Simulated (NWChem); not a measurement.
|  | SMILES | formula | geometry optimised at |
|---|---|---|---|
| A | [Cl][Cd][SeH] | CdHSeCl | PBE0/def2-SVP |
| B | ClB(O)I | BHOICl | PBE0/def2-SVP |
| C | [Br][Au]<-[OH2] | AuH2OBr | PBE0/def2-SVP |
| D | C(#C)BF | C2H2BF | PBE0/def2-SVP |

Q: Rank by static isotropic polarisability, lowest first, as NWChem gives it at PBE/def2-SVPD; def2 core potentials past Kr. Flexible species stand in one conformer each, which need not be the lowest.

A: D (38.4 bohr³), C (66.4 bohr³), B (69.8 bohr³), A (80.2 bohr³)
